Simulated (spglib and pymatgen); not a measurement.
Space group P-1 (No. 2); a = 5.868 Å, b = 5.990 Å, c = 8.336 Å, α = 88.40°, β = 79.04°, γ = 60.85°

```csv
atom,site,symmetry,x,y,z
K,2i,1,0.6151,0.2377,0.5837
Li,2i,1,0.3403,0.9994,0.1199
Li,2i,1,0.4026,0.3914,0.0868
Li,2i,1,0.1169,0.3322,0.3884
Li,2i,1,0.9090,0.3959,0.1049
Nb,2i,1,0.1425,0.0626,0.8017
O,2i,1,0.2200,0.7646,0.0320
O,2i,1,0.4810,0.1828,0.2770
O,2i,1,0.2600,0.2440,0.9476
O,2i,1,0.0715,0.2941,0.6346
O,2i,1,0.9782,0.1595,0.2804
```

### Question
With the formal charges K +1, Li +1, Nb +5, O -2, give the electrostatic site potentials and the Ewald energy per formula unit.

### Answer
Ewald energy -276.64 eV per KLi4NbO5 (-26692 kJ/mol). Potentials: K (2i) -9.95 V, Li (2i at 0.340, 0.999, 0.120) -13.69 V, Li (2i at 0.403, 0.391, 0.087) -14.63 V, Li (2i at 0.117, 0.332, 0.388) -19.11 V, Li (2i at 0.909, 0.396, 0.105) -13.86 V, Nb (2i) -47.68 V, O (2i at 0.220, 0.765, 0.032) 26.52 V, O (2i at 0.481, 0.183, 0.277) 23.39 V, O (2i at 0.260, 0.244, 0.948) 25.28 V, O (2i at 0.072, 0.294, 0.635) 22.94 V, O (2i at 0.978, 0.159, 0.280) 23.71 V (zero of potential: the cell average). This is the point-charge term alone, without repulsion, polarisation or covalency.

Coordinates from mp-556902 of the Materials Project (computed, not measured). By spglib and pymatgen, symprec 0.01 Å.
